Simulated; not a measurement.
A self-consistent single point of BAs (F-43m, 2 atoms in the cell) with the unnamed code.

Method of the run: PBE0, default PAW files made with PBE (plane waves; the unnamed code).

```
BAs
1.0
    0.00000     2.39444     2.39444
    2.39444     0.00000     2.39444
    2.39444     2.39444     0.00000
B As
1 1
Cartesian
  1.19722   1.19722   1.19722
  0.00000   0.00000   0.00000
```

Reference input (self-consistent single point, DFT, PBE0, plane waves, default PAW files made with PBE): basis.ecutwfc = 420 eV; kpoints.mp_grid.grid = 8 8 8; hamiltonian.xc = pbe0; hamiltonian.pseudopotentials = {kind: paw} (the program's default PAW files); scf.occupations.method = gaussian; scf.occupations.width = 0.05 eV. This run's input differs from it in these lines:

```diff
@@ -21,2 +21,4 @@
     width: 0.05
+  exx:
+    singularity: wigner_seitz
 output:
```

Output, abridged:

```
   [... inner SCF lines left out ...]
SCF 1 stopped early in 2 iterations: F = -5012.099898 eV  dr2 = 1.32e-5
Functional: x = 0.75 pbe(κ = 0.804, μ = 0.2195149727645171) + 0.25 exact, c = pbe(β = 0.06672455060314922)
Exchange kernel: α = 0.2500, full range, Wigner–Seitz truncation, v(0) = 20192.4094 eV·Å³, q-mesh 8×8×8, nearest image of the exchange supercell L = 27.09 Å, …
SCF 2 stopped early in 6 iterations: F = -5013.506890 eV  dr2 = 1.86e-6
hybrid outer 1: dexx = +6.116e-3 eV, tail = 6.47e-5 eV
Exchange kernel: α = 0.2500, full range, Wigner–Seitz truncation, v(0) = 20192.4094 eV·Å³, q-mesh 8×8×8, nearest image of the exchange supercell L = 27.09 Å, …
SCF 3 converged in 3 iterations: F = -5013.507145 eV  dr2 = 5.64e-9
hybrid outer 2: dexx = +3.681e-7 eV, tail = 4.05e-8 eV, Δε = 2.44e-3 eV (about 1.41e-4 eV left of the loop's levels)
hybrid SCF converged: 2 outer / 9 inner (+2 warm-up), last move |dexx| = 3.68e-7 eV, tail = 4.05e-8 eV
Stability not checked (fock_operator)
Free energy (F): -5013.507145 eV
Frozen-core exchange: fock
Internal energy: -5013.507145 eV  (E = F + TS)
E sigma→0 (E₀):  -5013.507145 eV
Fermi energy:    11.555951 eV
--- Forces (eV/Å), atoms counted from 1 ---
  atom   1  B     -0.00000000     0.00000000     0.00000000
  atom   2  As    -0.00000000     0.00000000    -0.00000000
--- Stress (GPa, compression-positive) ---
       -1.667402       0.000000      -0.000000
       -0.000000      -1.667402       0.000000
        0.000000       0.000000      -1.667402
  P = ⅓ Tr σ = -1.6674 GPa (-16.674 kbar)
  The stress holds the Pulay correction. Without it, at fixed plane waves, as pw.x and ABINIT print it: P = -1.7664 GPa
```

The run converged, with 11 iterations in all over 3 SCF loops. Against the reference run the pressure stays at -1.67 GPa and the gap on the mesh stays at 2.512 eV.

The starting cell comes from a database of computed structures (which also holds hypothetical and non-ambient phases and stackings), without a prior relaxation at this level. Its lattice was rescaled by a random factor within 2.5 % of one. The unnamed code's pressure includes its estimate of the finite-basis (Pulay) stress.

Cost on one core of a shared machine: roughly 60 s.

Keys are those of the unnamed code.
